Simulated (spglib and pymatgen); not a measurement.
Simulated powder pattern, Cu Kα, λ = 1.54184 Å (kinematic, ideal powder, no thermal factors, no anomalous dispersion; the 14 strongest lines at most, above 1 %, up to 2θ = 90°):

| 2θ (°) | I/Imax (%) |
|---|---|
| 19.00 | 71 |
| 20.24 | 37 |
| 24.39 | 27 |
| 28.83 | 15 |
| 29.68 | 49 |
| 31.05 | 18 |
| 34.27 | 100 |
| 34.68 | 48 |
| 49.25 | 31 |
| 49.55 | 63 |
| 61.63 | 30 |
| 82.42 | 12 |
| 82.65 | 12 |
| 83.34 | 12 |

To which candidate does the pattern belong?
(A) Cs3CoCl5, I4/mcm (No. 140), a = b = 9.2983 Å, c = 14.4477 Å, α = β = γ = 90.00°
(B) Cs2Mn3S4, Ibam (No. 72), a = 6.0833 Å, b = 11.6128 Å, c = 14.1715 Å, α = β = γ = 90.00°
(C) MnTlCl3, Pnma (No. 62), a = 8.9967 Å, b = 3.8219 Å, c = 14.6873 Å, α = β = γ = 90.00°
(D) CsMn4Cl9, I4₁/a, origin choice 1 (No. 88), a = b = 11.7019 Å, c = 10.3478 Å, α = β = γ = 90.00°

D, CsMn4Cl9, I4₁/a, origin choice 1 (No. 88), a = b = 11.7019 Å, c = 10.3478 Å, α = β = γ = 90.00°

Other candidates: MnTlCl3, DFT-relaxed, Materials Project mp-570300; Cs2Mn3S4, DFT-relaxed, Materials Project mp-2884; Cs3CoCl5, DFT-relaxed, Materials Project mp-1105622.

Coordinates from mp-567499 of the Materials Project (computed, not measured). (spglib and pymatgen; tolerance 0.01 Å.)
